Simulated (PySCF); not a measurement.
Level of theory: PySCF 2.14.0 with PBE0-D3(BJ)/def2-TZVPD. Gas-phase values, no solvent. One relaxed conformer stands for a flexible species; it need not be the lowest. 

Reference species (SMILES): `[F][Al-][F]` (lower singlet) (charge -1, multiplicity 1).

```yaml
HOMO: -0.26 eV
```

Changed species: `[OH][Al-][F]` (lower singlet; H–O–Al–F torsion 0°) (X = hydroxy, multiplicity 1; the reference has X = fluoro, multiplicity 1).

Task: Give the shifts of the HOMO.

Result: the HOMO goes up by 0.15 eV, to -0.11 eV.
